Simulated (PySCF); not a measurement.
Gas-phase reaction: GaBr3 + 2 H → GaBr + 2 HBr

Energies from PySCF, thermal terms from the rigid-rotor harmonic-oscillator model, ideal gas at 1 bar. † marks an energy on the PBE0/def2-TZVP geometry and frequencies; other levels use their own. MP2 and CCSD(T) freeze the core. Open shells (unrestricted): H (multiplicity 2); the rest are closed-shell singlets. Br, Ga: all electrons, no relativistic terms. MP2 isn't extrapolated to the basis-set limit; its ΔH°(298 K) is -145.2 kJ in def2-SVP and -160.1 kJ in def2-TZVPP. CCSD(T) isn't extrapolated to the basis-set limit; its ΔH°(298 K) is -197.6 kJ in def2-SVP and -206.1 kJ in def2-TZVPP. The harmonic model lacks anharmonicity and excited electronic states, which grow with temperature; levels with a mode under 35 cm⁻¹ are left out. Soft modes under 120 cm⁻¹ make the harmonic entropy rough for GaBr3.

ΔH° and ΔS° at 298 K: CCSD(T)/def2-SVP† -198 kJ, 59 J/K; M06-2X/def2-TZVP† -184 kJ, 59 J/K; MP2/def2-TZVPP† -160 kJ, 59 J/K; PBE0/def2-TZVP -200 kJ, 59 J/K; ωB97X-V/def2-TZVP† -200 kJ, 59 J/K.

Problem. With the heat capacities included, give log10 K (1 bar) at 1000, 1200, 1400, 1600, 2000 K from CCSD(T)/def2-SVP†, M06-2X/def2-TZVP†, MP2/def2-TZVPP†, PBE0/def2-TZVP, ωB97X-V/def2-TZVP†.

Solution. 
```
T (K)  CCSD(T)/def2-SVP†  M06-2X/def2-TZVP†  MP2/def2-TZVPP†  PBE0/def2-TZVP  ωB97X-V/def2-TZVP†
-----  -----------------  -----------------  ---------------  --------------  ------------------
1000                12.7               12.0             10.8            12.8                12.8
1200                10.8               10.2              9.2            10.9                10.9
1400                 9.4                8.9              8.0             9.5                 9.5
1600                 8.4                7.9              7.2             8.4                 8.4
2000                 6.9                6.5              5.9             6.9                 6.9
```
